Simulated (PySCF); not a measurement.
Gas-phase reaction: 3 SiOF2 + 6 F ⇌ 3 SiF4 + O3

Computed with PySCF (xtb for GFN2) and rigid-rotor harmonic-oscillator thermochemistry at 1 bar. † marks an energy on the PBE0/def2-TZVP geometry and frequencies; other levels use their own. MP2 and CCSD(T) freeze the core. Open shells (unrestricted): F (multiplicity 2); the rest are closed-shell singlets. GFN2 has no spin-polarisation term. Spin-orbit splitting is ignored; it lowers the true energy and changes the entropy of F. B3LYP is the form with VWN-RPA correlation. SiOF2: computed as isolated molecules; such fragments, hydroxides, amides, oligomers or adducts are transient or little studied in the gas. MP2 isn't extrapolated to the basis-set limit. CCSD(T) isn't extrapolated to the basis-set limit. Strong static correlation: O3. Warning, large T1 diagnostic: O3 (CCSD(T)/def2-TZVPP†).

```tsv
level	ΔH°(298 K), kJ
B3LYP/def2-TZVP†	-2354
BLYP/def2-TZVP†	[?]
CCSD(T)/def2-TZVPP†	-2379
GFN2-xTB	-1668
HF/def2-TZVP†	[?]
MP2/def2-SVP†	-2382
MP2/def2-TZVPP†	[?]
PBE0/def2-SVP†	[?]
```

**Question.** Some entries are withheld; supply them.

**Answer.** 
- BLYP/def2-TZVP†, ΔH°(298 K), kJ: -2402
- HF/def2-TZVP†, ΔH°(298 K), kJ: -1594
- MP2/def2-TZVPP†, ΔH°(298 K), kJ: -2528
- PBE0/def2-SVP†, ΔH°(298 K), kJ: -2348
